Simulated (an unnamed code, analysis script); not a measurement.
**YCo5: where the moment collapses**

How do the moments of YCo5 answer to compression and expansion?

Program: the unnamed code. Level of theory: PBE, PAW set soft_1. Results are calculated unless marked as measured.

**1. The starting structure**

The structure is hexagonal, space group P6/mmm (No. 191). Conventional cell: a = 4.942 Å, b = 4.942 Å, c = 3.976 Å, α = 90.00°, β = 90.00°, γ = 120.00°. Y has 18 Co at 2.85 to 3.17 Å nearest. Co has 9 Co at 2.45 to 2.85 Å and 3 Y at 2.85 Å nearest. Co has 8 Co at 2.45 to 2.47 Å and 4 Y at 3.17 Å nearest. Farther neighbours are not listed.

The cell of this run holds 6 atoms, 5 of them with a starting moment; values «a cell» refer to the cell of the run in question.

**2. Two spin channels first**

First a free collinear run, to see which state the typed moments lead to.

input.yaml reads:

```yaml
crystal:
  lattice:
    - [4.942, 0.0, 0.0]
    - [-2.471, 4.2798975455, 0.0]
    - [0.0, 0.0, 3.976]
  atoms:
    - { symbol: "Y", position: [0.0, 0.0, 0.0] }
    - { symbol: Co, position: [0.3333333333, 0.6666666667, 0.0], spin: 2.0 }
    - { symbol: Co, position: [0.6666666667, 0.3333333333, 0.0], spin: 2.0 }
    - { symbol: Co, position: [0.5, 0.0, 0.5], spin: 2.0 }
    - { symbol: Co, position: [0.5, 0.5, 0.5], spin: 2.0 }
    - { symbol: Co, position: [0.0, 0.5, 0.5], spin: 2.0 }
magnetization:
  spin_polarized: true
kpoints:
  mp_grid: { grid: [8, 8, 8] }
hamiltonian:
  xc: pbe
  pseudopotentials: { kind: paw, paw: { folder: soft_1 } }
scf:
  occupations: { method: fermi_dirac, width: 0.05 }
  max_iter: 120
  convergence: { dr2_threshold: 1.0e-08 }
  lower_state_search: "off"
```

Run with:

```console
$ dft run input.yaml --threads 2 --pin off --max-ram 5120MiB --backend cpu --events-out ev --progress --plain --runs-dir out
```

Numbers of over 12 decimals in the logs are rounded to 6 here.

Output:

```text
Engine: dft, x86_64-unknown-linux-gnu
Pseudopotentials: kind: paw
Pseudopotential: Y, paw, valence charge 11, recommended cutoff 420 eV (normal), soft_1/Y.paw
Pseudopotential: Co, paw, valence charge 17, recommended cutoff 420 eV (normal), soft_1/Co.paw
Functional definition: PBE
  parameter kappa = 0.804
  parameter beta = 0.066725
  exchange = pbe_x(kappa = kappa, mu = beta*pi^2/3)
  correlation = pbe_c(beta = beta)
Crystal: 6 atoms, lattice volume = 84.097 Å³
Basis set: ecut = 420 eV, 1675 PW (Γ)
Bands: 64, of which v1, the nominal top of the filled ones, is band 48 counted from 1 (47 counted from 0)
Symmetry: 24 space group operations
Space group: P6/mmm (ITA 191), of the structure as read, at distance tolerance 4.4e-5 Å
Magnetic group: BNS 191.233 (UNI 1463), of the structure as read, at distance tolerance 4.4e-5 Å
k-points: 50 of 512
Non-local potential: Y, projectors of the file, l = 0: 3, l = 1: 2, l = 2: 2, l = 3: 1
Non-local potential: Co, projectors of the file, l = 0: 3, l = 1: 2, l = 2: 3, l = 3: 1
PAW form: soft (Blöchl's): semilocal exchange-correlation on the pseudo side does not see the compensation charge
PAW one-centre angular grid: Y, 590 points (default); XC on 64 Gauss nodes
PAW one-centre angular grid: Co, 590 points (default); XC on 64 Gauss nodes
Initial density: superposition of atomic densities (chi_scale 0.1, normalization cell, long waves kept (reshape's long-wave potential 0.00 eV rms))
Starting moments: Σ|m| = 10 μB on 5 of 6 sites
Initial wavefunctions: pseudopotential atomic-orbital guess
Functional: x = pbe(κ = 0.804, μ = 0.219515), c = pbe(β = 0.066725)
SCF iter   1: F=—  HF=-29479.957817 eV  |F-HF|=—  |Δ(HF+E_count)|=         —  Δρ=4.91e-2 (↑4.10e-2 ↓4.91e-2)  dr2=3.99e0  dr2_m=5.18e-1  M=7.844 μB ∫|m|=8.551 μB  β_m=0.30  ethr=3.10e-3  ⟨swp⟩=5.2  Hψ=19598  notcnv=0  defer=34
preconditioner: auto → Kerker (q_TF=auto, 2.789 Å⁻¹)  [metal: Δε(μ)=0.003 eV  Ē_g=8.802 eV  σ=0.050 eV  W_gap=0.02  n_scr=26 (ndim 8)  ℏωp=29.8 eV  f_vac=0.000  D(μ)=10.35/eV (n_scr^D=148)]
spin=Collinear: Kerker preconditioning applied to the charge; magnetization (m = ρ↑ − ρ↓) channel mixes plain (no charge-response kernel on spin).
SCF iter   2: F=—  HF=-29480.216276 eV  |F-HF|=—  |Δ(HF+E_count)|=   2.58e-1  Δρ=1.07e-1 (↑2.59e-2 ↓1.07e-1)  dr2=1.25e1  dr2_m=1.52e0  M=7.578 μB ∫|m|=8.349 μB  β_m=0.30  ethr=3.10e-3  ⟨swp⟩=2.5  Hψ=10572  notcnv=0  defer=490
SCF iter   3: F=—  HF=-29480.048249 eV  |F-HF|=—  |Δ(HF+E_count)|=   1.68e-1  Δρ=5.54e-2 (↑1.19e-2 ↓5.54e-2)  dr2=2.97e0  dr2_m=5.86e-1  M=7.367 μB ∫|m|=8.334 μB  β_m=0.30  ethr=3.10e-3  ⟨swp⟩=2.2  Hψ=7896  notcnv=0  defer=490
SCF iter   4: F=—  HF=-29480.088773 eV  |F-HF|=—  |Δ(HF+E_count)|=   4.05e-2  Δρ=1.47e-2 (↑9.15e-3 ↓1.47e-2)  dr2=5.17e-1  dr2_m=5.08e-2  M=7.397 μB ∫|m|=8.446 μB  β_m=0.30  ethr=3.09e-3  ⟨swp⟩=2.0  Hψ=8070  notcnv=0  defer=485
SCF iter   5: F=—  HF=-29480.067369 eV  |F-HF|=—  |Δ(HF+E_count)|=   2.14e-2  Δρ=2.52e-2 (↑9.00e-3 ↓2.52e-2)  dr2=7.52e-1  dr2_m=9.32e-2  M=7.327 μB ∫|m|=8.466 μB  β_m=0.30  ethr=5.38e-4  ⟨swp⟩=3.0  Hψ=10256  notcnv=0  defer=491
SCF iter   6: F=—  HF=-29480.086047 eV  |F-HF|=—  |Δ(HF+E_count)|=   1.87e-2  Δρ=6.01e-3 (↑6.01e-3 ↓4.12e-3)  dr2=1.42e-2  dr2_m=1.50e-2  M=7.290 μB ∫|m|=8.522 μB  β_m=1.00  ethr=5.38e-4  ⟨swp⟩=2.0  Hψ=8101  notcnv=0  defer=480
SCF iter   7: F=—  HF=-29480.142290 eV  |F-HF|=—  |Δ(HF+E_count)|=   5.62e-2  Δρ=8.05e-3 (↑8.50e-4 ↓8.05e-3)  dr2=5.06e-2  dr2_m=1.18e-2  M=7.256 μB ∫|m|=8.706 μB  β_m=0.30  ethr=1.48e-5  ⟨swp⟩=2.5  Hψ=12039  notcnv=0  defer=480
SCF iter   8: F=—  HF=-29480.144423 eV  |F-HF|=—  |Δ(HF+E_count)|=   2.13e-3  Δρ=5.53e-3 (↑5.33e-4 ↓5.53e-3)  dr2=2.34e-2  dr2_m=6.26e-3  M=7.252 μB ∫|m|=8.719 μB  β_m=0.30  ethr=1.48e-5  ⟨swp⟩=1.1  Hψ=5925  notcnv=0  defer=480
Mixer restart at iter 8: flushing history
spin-set hold released at iteration 8 (site moments contracting): the magnetisation degrees of freedom join the quasi-Newton model from the next iteration; the mixer history was flushed
SCF iter   9: F=—  HF=-29480.146709 eV  |F-HF|=—  |Δ(HF+E_count)|=   2.29e-3  Δρ=6.65e-3 (↑2.04e-3 ↓6.65e-3)  dr2=4.68e-2  dr2_m=6.10e-3  M=7.265 μB ∫|m|=8.738 μB  β_m=0.29  ethr=1.48e-5  ⟨swp⟩=2.1  Hψ=7266  notcnv=0  defer=480
[...]
SCF iter  13: F=—  HF=-29480.146751 eV  |F-HF|=—  |Δ(HF+E_count)|=   4.68e-4  Δρ=2.36e-4 (↑2.34e-4 ↓2.36e-4)  dr2=1.37e-4  dr2_m=8.22e-6  M=7.236 μB ∫|m|=8.777 μB  β_m=0.37  ethr=3.96e-7  ⟨swp⟩=2.0  Hψ=10525  notcnv=0  defer=480
SCF iter  14: F=—  HF=-29480.146746 eV  |F-HF|=—  |Δ(HF+E_count)|=   5.24e-6  Δρ=3.64e-4 (↑1.29e-4 ↓3.64e-4)  dr2=1.22e-4  dr2_m=2.70e-5  M=7.238 μB ∫|m|=8.781 μB  β_m=0.68  ethr=1.43e-7  ⟨swp⟩=1.0  Hψ=6040  notcnv=0  defer=477
SCF iter  15: F=—  HF=-29480.146759 eV  |F-HF|=—  |Δ(HF+E_count)|=   1.37e-5  Δρ=4.21e-4 (↑1.33e-4 ↓4.21e-4)  dr2=1.65e-4  dr2_m=2.14e-5  M=7.242 μB ∫|m|=8.787 μB  β_m=0.69  ethr=1.27e-7  ⟨swp⟩=2.1  Hψ=7321  notcnv=0  defer=477
SCF iter  16: F=—  HF=-29480.146754 eV  |F-HF|=—  |Δ(HF+E_count)|=   4.89e-6  Δρ=6.13e-5 (↑2.82e-5 ↓6.13e-5)  dr2=2.03e-6  dr2_m=1.28e-6  M=7.240 μB ∫|m|=8.786 μB  β_m=0.84  ethr=1.27e-7  ⟨swp⟩=2.1  Hψ=7699  notcnv=0  defer=477
SCF iter  17: F=—  HF=-29480.146756 eV  |F-HF|=—  |Δ(HF+E_count)|=   1.97e-6  Δρ=8.57e-5 (↑1.59e-5 ↓8.57e-5)  dr2=6.65e-6  dr2_m=1.25e-6  M=7.241 μB ∫|m|=8.787 μB  β_m=0.84  ethr=2.12e-9  ⟨swp⟩=2.0  Hψ=8419  notcnv=0  defer=477
SCF iter  18: F=—  HF=-29480.146756 eV  |F-HF|=—  |Δ(HF+E_count)|=   1.63e-8  Δρ=5.77e-5 (↑8.93e-6 ↓5.77e-5)  dr2=3.30e-6  dr2_m=5.14e-7  M=7.241 μB ∫|m|=8.787 μB  β_m=0.92  ethr=2.12e-9  ⟨swp⟩=1.0  Hψ=5923  notcnv=0  defer=477
SCF iter  19: F=—  HF=-29480.146756 eV  |F-HF|=—  |Δ(HF+E_count)|=   7.65e-8  Δρ=1.43e-5 (↑4.93e-6 ↓1.43e-5)  dr2=2.14e-7  dr2_m=2.06e-8  M=7.241 μB ∫|m|=8.786 μB  β_m=0.85  ethr=2.12e-9  ⟨swp⟩=1.0  Hψ=5937  notcnv=0  defer=477
SCF iter  20: F=—  HF=-29480.146756 eV  |F-HF|=—  |Δ(HF+E_count)|=   1.19e-8  Δρ=1.18e-5 (↑2.26e-6 ↓1.18e-5)  dr2=1.51e-7  dr2_m=1.84e-8  M=7.241 μB ∫|m|=8.786 μB  β_m=0.93  ethr=2.23e-10  ⟨swp⟩=1.2  Hψ=6070  notcnv=0  defer=477
SCF iter  21: F=—  HF=-29480.146756 eV  |F-HF|=—  |Δ(HF+E_count)|=   2.45e-9  Δρ=5.68e-6 (↑1.43e-6 ↓5.68e-6)  dr2=3.71e-8  dr2_m=4.08e-9  M=7.241 μB ∫|m|=8.786 μB  β_m=0.75  ethr=1.57e-10  ⟨swp⟩=1.0  Hψ=5923  notcnv=0  defer=477
SCF iter  22: F=-29480.146756 eV  HF=-29480.146756 eV  |F-HF|=4.70e-9  |Δ(HF+E_count)|=   1.63e-9  Δρ=2.20e-6 (↑4.42e-7 ↓2.20e-6)  dr2=5.48e-9  dr2_m=6.33e-10  M=7.241 μB ∫|m|=8.786 μB  ethr=1.04e-11  ⟨swp⟩=1.6  Hψ=13186  notcnv=0
SCF 1 converged in 22 iterations: F = -29480.146756 eV  dr2 = 5.48e-9
  greatest PAW one-centre occupation: 1.001 electrons in one spin orbital (limit 2), on the Co atom at site 2 (counted from 0), in its partial waves of l = 1
SCF converged after 22 iterations
Magnetization: 7.2410 μB (51.6205 up, 44.3795 down)
Absolute magnetization: 8.7913 μB (∫|ρ↑−ρ↓|, with the PAW one-centre terms)
Spin contamination: 0.3012 ħ² per cell (⟨S²⟩ above its minimum at these occupations)
Per-site moments (μB) at R_I (Å): [(-0.182592, 1.176972), (1.577651, 1.009355), (1.577651, 1.009355), (1.610422, 1.009355), (1.610422, 1.009355), (1.610422, 1.009355)]
Free energy (F): -29480.146756 eV
Harris-Foulkes:  -29480.146756 eV  (|F-HF|=4.70e-9)
Internal energy: -29480.061356 eV  (E = F + TS)
E sigma→0 (E₀):  -29480.104056 eV
Entropy (-TS):   -0.085400 eV (-14.233 meV/atom)
Fermi energy:    15.672950 eV
--- Per-component energies (eV) ---
  E_band       = -1524.735650
  E_kinetic    = 1773.957365
  E_local      = -16911.458422  (includes V_loc(G=0)·N_el)
  E_nonlocal   = 2196.815752
  E_hartree    = 7510.261960
  E_xc         = -639.598400
  E_vxc        = -798.670177  (∫ρ·V_xc dr)
  E_paw        = -10671.421158  (= ΣΔE_a)
  E_vpaw       = -2805.901420  (= ΣTr[D̂ρ^β])
  E_aug_tail   = 0.000002  (compensation charges beyond the density's cutoff)
  E_ewald      = -12738.618455
  E_smearing   = -0.085400  (= −TS)
  E_closure    = 0.000000  (closes the sum)
  Σ components = -29480.146756   (vs F -29480.146756, Δ=0.00e0)
```

Wall time 1.7 min (2 threads of Intel Xeon at 2.50GHz (Skylake/Cascade Lake), shared host); peak memory 0.63 GiB; 91 s of CPU time.

Reading the cycles: dr2 is the Hartree energy of the density residual (eV), the measure of convergence; HF is the Harris–Foulkes estimate of the energy, which meets the free energy F at convergence.

Spin moment in the atom's sphere by atom:

```tsv
atom	spin moment in the atom's sphere (μB)
Y1	-0.18
Co2	1.58
Co3	1.58
Co4	1.61
Co5	1.61
Co6	1.61
```

Tables count atoms from 1; parts of the log count from 0.

The run ends ferromagnetic on the main sites, with smaller opposed moments on others, with a net moment of 7.24 μB a cell. Only this order was typed.

**3. Denser mesh**

Levels at the Fermi energy are partly filled, so moments and energy differences can hang on the k-mesh, and the state is solved again on a denser one.

input.yaml, the sections that differ from step 2:

```yaml
crystal:
  lattice:
    - [4.942, 0.0, 0.0]
    - [-2.471, 4.2798975455, 0.0]
    - [0.0, 0.0, 3.976]
  atoms:
    - { symbol: "Y", position: [0.0, 0.0, 0.0] }
    - { symbol: Co, position: [0.3333333333, 0.6666666667, 0.0], spin: 1.58 }
    - { symbol: Co, position: [0.6666666667, 0.3333333333, 0.0], spin: 1.58 }
    - { symbol: Co, position: [0.5, 0.0, 0.5], spin: 1.61 }
    - { symbol: Co, position: [0.5, 0.5, 0.5], spin: 1.61 }
    - { symbol: Co, position: [0.0, 0.5, 0.5], spin: 1.61 }
kpoints:
  mp_grid: { grid: [9, 9, 10] }
basis:
  ecutwfc: 420.0
checkpoint:
  read: start
  write: ck
  compress: false
  write_wavefunctions: false
  write_every: 100000
# magnetization, hamiltonian, scf: as in step 2
```

Output:

```text
[...]
Per-site moments (μB) at R_I (Å): [(-0.186312, 1.176972), (1.567275, 1.009355), (1.567275, 1.009355), (1.596969, 1.009355), (1.596969, 1.009355), (1.596969, 1.009355)]
Free energy (F): -29480.150454 eV
[...]
Internal energy: -29480.068102 eV  (E = F + TS)
E sigma→0 (E₀):  -29480.109278 eV
Entropy (-TS):   -0.082352 eV (-13.725 meV/atom)
Fermi energy:    15.676502 eV
[...]
[key lines of the parts left out:]
SCF converged after 13 iterations
Magnetization: 7.1624 μB (51.5812 up, 44.4188 down)
```

Run time: 1.7 min. Hardware: 2 threads; peak memory 0.76 GiB.

Spin moment in the atom's sphere by atom:

```tsv
atom	spin moment in the atom's sphere (μB)
Y1	-0.19
Co2	1.57
Co3	1.57
Co4	1.60
Co5	1.60
Co6	1.60
```

The run ends ferromagnetic on the main sites, with smaller opposed moments on others, with a net moment of 7.16 μB a cell, against 7.24 μB on the first mesh.

The cell's volume is scaled by the factor named; fractional positions stay, and energies count from the lowest run.

**4. Factor 0.82, typed moments**

Three starts at each size show whether high-spin, low-spin and non-magnetic states coexist. One mesh, built for the smallest cell, and one cutoff serve all sizes, so that energies can be subtracted.

input.yaml, the sections that differ from step 3:

```yaml
crystal:
  lattice:
    - [4.62566338, 0.0, 0.0]
    - [-2.31283169, 4.005942, 0.0]
    - [0.0, 0.0, 3.72149689]
  atoms:
    - { symbol: "Y", position: [0.0, 0.0, 0.0] }
    - { symbol: Co, position: [0.3333333333, 0.6666666667, 0.0], spin: 2.0 }
    - { symbol: Co, position: [0.6666666667, 0.3333333333, 0.0], spin: 2.0 }
    - { symbol: Co, position: [0.5, 0.0, 0.5], spin: 2.0 }
    - { symbol: Co, position: [0.5, 0.5, 0.5], spin: 2.0 }
    - { symbol: Co, position: [0.0, 0.5, 0.5], spin: 2.0 }
kpoints:
  mp_grid: { grid: [10, 10, 10] }
output:
  stress: true
# magnetization, hamiltonian, scf, basis: as in step 3
# checkpoint: removed
```

Run with:

```console
$ dft run input.yaml --threads 1 --pin off --max-ram 2560MiB --backend cpu --events-out ev --progress --plain --runs-dir out
```

Output:

```text
Warning: output.stress: scf.convergence.dr2_threshold = 1e-8 eV is looser than the 6e-10 eV advised for a printed stress (1e-10 eV for each atom of the cell: 6). What an SCF threshold leaves in a stress goes as its square root, and in the free energy as the threshold itself, and one threshold admits the most on a small cell: [figures from the program's tests cut] Set scf.convergence.dr2_threshold to 6e-10 eV or tighter. The threshold is an SCF's pass mark: one that does not reach it within its budget of iterations ends unconverged, or closes short of it on a stop that the run arms, and scf.convergence.dr2_threshold's page says what that costs each kind of run
[...]
Crystal: 6 atoms, lattice volume = 68.960 Å³
Basis set: ecut = 420 eV, 1351 PW (Γ)
Bands: 64, of which v1, the nominal top of the filled ones, is band 48 counted from 1 (47 counted from 0)
Symmetry: 24 space group operations
[...]
k-points: 84 of 1000
[...]
Starting moments: Σ|m| = 10 μB on 5 of 6 sites
[...]
SCF iter   1: F=—  HF=-29478.637246 eV  |F-HF|=—  |Δ(HF+E_count)|=         —  Δρ=7.45e-2 (↑7.45e-2 ↓5.28e-2)  dr2=5.38e0  dr2_m=1.02e0  M=7.147 μB ∫|m|=7.750 μB  β_m=0.30  ethr=3.10e-3  ⟨swp⟩=5.3  Hψ=34308  notcnv=0  defer=8
[...]
SCF iter  26: F=-29478.682489 eV  HF=-29478.682489 eV  |F-HF|=6.15e-10  |Δ(HF+E_count)|=  7.09e-10  Δρ=1.04e-6 (↑2.31e-7 ↓1.04e-6)  dr2=6.61e-10  dr2_m=1.40e-10  M=4.602 μB ∫|m|=5.373 μB  ethr=1.04e-11  ⟨swp⟩=4.0  Hψ=32897  notcnv=0
SCF 1 converged in 26 iterations: F = -29478.682489 eV  dr2 = 6.61e-10
[...]
SCF converged after 26 iterations
Magnetization: 4.6018 μB (50.3009 up, 45.6991 down)
Absolute magnetization: 5.3779 μB (∫|ρ↑−ρ↓|, with the PAW one-centre terms)
[...]
Per-site moments (μB) at R_I (Å): [(-0.094763, 1.101634), (1.097424, 0.944746), (1.097424, 0.944746), (0.918440, 0.944746), (0.918440, 0.944746), (0.918440, 0.944746)]
Free energy (F): -29478.682489 eV
[...]
Internal energy: -29478.595476 eV  (E = F + TS)
E sigma→0 (E₀):  -29478.638983 eV
Entropy (-TS):   -0.087013 eV (-14.502 meV/atom)
Fermi energy:    19.591383 eV
[...]
--- Stress (GPa, compression-positive) ---
       36.282866       0.000000      -0.000000
       -0.000000      36.282866      -0.000000
       -0.000000      -0.000000      39.202205
  P = ⅓ Tr σ = 37.2560 GPa (372.560 kbar)
```

It took 3.8 min on 1 thread; peak memory 0.73 GiB.

It ends ferromagnetic, with 1.10 μB on the largest site.

**5. Factor 0.82, starting moments cut to 30 %**

A self-consistent run from these starting moments shows which magnetic state they lead to.

input.yaml, the sections that differ from step 4:

```yaml
crystal:
  lattice:
    - [4.62566338, 0.0, 0.0]
    - [-2.31283169, 4.005942, 0.0]
    - [0.0, 0.0, 3.72149689]
  atoms:
    - { symbol: "Y", position: [0.0, 0.0, 0.0] }
    - { symbol: Co, position: [0.3333333333, 0.6666666667, 0.0], spin: 0.6 }
    - { symbol: Co, position: [0.6666666667, 0.3333333333, 0.0], spin: 0.6 }
    - { symbol: Co, position: [0.5, 0.0, 0.5], spin: 0.6 }
    - { symbol: Co, position: [0.5, 0.5, 0.5], spin: 0.6 }
    - { symbol: Co, position: [0.0, 0.5, 0.5], spin: 0.6 }
# magnetization, kpoints, hamiltonian, scf, basis, output: as in step 4
```

Output:

```text
[...]
Crystal: 6 atoms, lattice volume = 68.960 Å³
Basis set: ecut = 420 eV, 1351 PW (Γ)
Bands: 60, of which v1, the nominal top of the filled ones, is band 48 counted from 1 (47 counted from 0)
Symmetry: 24 space group operations
[...]
k-points: 84 of 1000
[...]
Internal energy: -29478.595476 eV  (E = F + TS)
E sigma→0 (E₀):  -29478.638983 eV
Entropy (-TS):   -0.087012 eV (-14.502 meV/atom)
Fermi energy:    19.591386 eV
[...]
--- Stress (GPa, compression-positive) ---
       36.282957       0.000000      -0.000000
       -0.000000      36.282957      -0.000000
        0.000000      -0.000000      39.202340
  P = ⅓ Tr σ = 37.2561 GPa (372.561 kbar)
[key lines of the parts left out:]
SCF converged after 27 iterations
Magnetization: 4.6019 μB (50.3009 up, 45.6991 down)
Free energy (F): -29478.682489 eV
```

Run time: 4.1 min. Hardware: 1 thread; peak memory 0.71 GiB.

It ends ferromagnetic, with 1.10 μB on the largest site.

**6. Factor 0.94, starting moments cut to 30 %**

The density is converged from the given moments; the state reached depends on that start.

input.yaml: that of step 5 with these lines changed.

```diff
@@ -2,5 +2,5 @@
   lattice:
-    - [4.62566338, 0.0, 0.0]
-    - [-2.31283169, 4.005942, 0.0]
-    - [0.0, 0.0, 3.72149689]
+    - [4.84111455, 0.0, 0.0]
+    - [-2.42055727, 4.19252818, 0.0]
+    - [0.0, 0.0, 3.89483437]
   atoms:
```

Output:

```text
[...]
Crystal: 6 atoms, lattice volume = 79.052 Å³
Basis set: ecut = 420 eV, 1543 PW (Γ)
Bands: 60, of which v1, the nominal top of the filled ones, is band 48 counted from 1 (47 counted from 0)
Symmetry: 24 space group operations
[...]
k-points: 84 of 1000
[...]
Internal energy: -29479.997806 eV  (E = F + TS)
E sigma→0 (E₀):  -29480.036688 eV
Entropy (-TS):   -0.077764 eV (-12.961 meV/atom)
Fermi energy:    16.841176 eV
[...]
--- Stress (GPa, compression-positive) ---
        7.445802       0.000000       0.000000
        0.000000       7.445802       0.000000
        0.000000       0.000000       8.215748
  P = ⅓ Tr σ = 7.7025 GPa (77.025 kbar)
[key lines of the parts left out:]
SCF converged after 28 iterations
Magnetization: 6.9198 μB (51.4599 up, 44.5401 down)
Free energy (F): -29480.075570 eV
```

Elapsed: 3.8 min, on 1 thread; peak memory 0.76 GiB.

It ends ferromagnetic on the main sites, with smaller opposed moments on others, with 1.53 μB on the largest site.

Between step 5 and this run (scale 0.94) the value for the largest spin moment in the atom's sphere moves from 1.10 μB to 1.53 μB (+39 %).

[end of part 1 of 2]

[Logs and program files are shortened in this print: banners, set-up blocks, solver, clock and traceback lines can be left out without a mark of their own.]

[Logs are printed without paths, hosts, clocks, repeated set-up lines and the standing remarks that a program may print on its own settings, such as how far it seeks lower states.]

[Hosts, paths, dates, database ids (printed as entryN), source tags and the programs' standing remarks are cut or masked in the printed files.]

[Where the input sets lower_state_search to off, the program did not look for lower states, so one may exist.]
